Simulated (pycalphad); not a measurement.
CALPHAD calculation (pycalphad, COST 507 light-alloy database (1999)), 1 atm. The data set is of 1999 and partly superseded. The system is extrapolated from its subsystems; higher-order compounds may be missing. Phase fractions are per mole of atoms.

### Question
Give the equilibrium state of Mg-3.21Cu-6.94Li (at.%) at 477 °C.

### Answer
```
T = 750.00 K, P = 101325 Pa, N = 1 mol of atoms
G = -33456 J/mol, H = 11031 J/mol, S = 59.32 J/(mol K)  (SER reference)
chemical potentials (J/mol): Mg -31344, Cu -57189, Li -49816
phase             fraction      x(Mg)      x(Cu)      x(Li)
HCP_A3              0.9052     0.9228   0.000554     0.0767
CUMG2               0.0948     0.6667     0.3333       none
```

### Question
Give the equilibrium state of Mg-3.21Cu-6.94Li (at.%) at 497 °C.

### Answer
```
T = 770.00 K, P = 101325 Pa, N = 1 mol of atoms
G = -34656 J/mol, H = 13557 J/mol, S = 62.61 J/(mol K)  (SER reference)
chemical potentials (J/mol): Mg -32541, Cu -58402, Li -51060
phase             fraction      x(Mg)      x(Cu)      x(Li)
HCP_A3              0.7993     0.9198   0.000671     0.0796
LIQUID              0.2007     0.8138     0.1573     0.0289
```

Database names, with the compositions (at.%) that they take in these runs: CUMG2: Mg 67 Cu 33. HCP_A3 is hcp. An entry "none" or "no" means that the model of the phase leaves that element out.
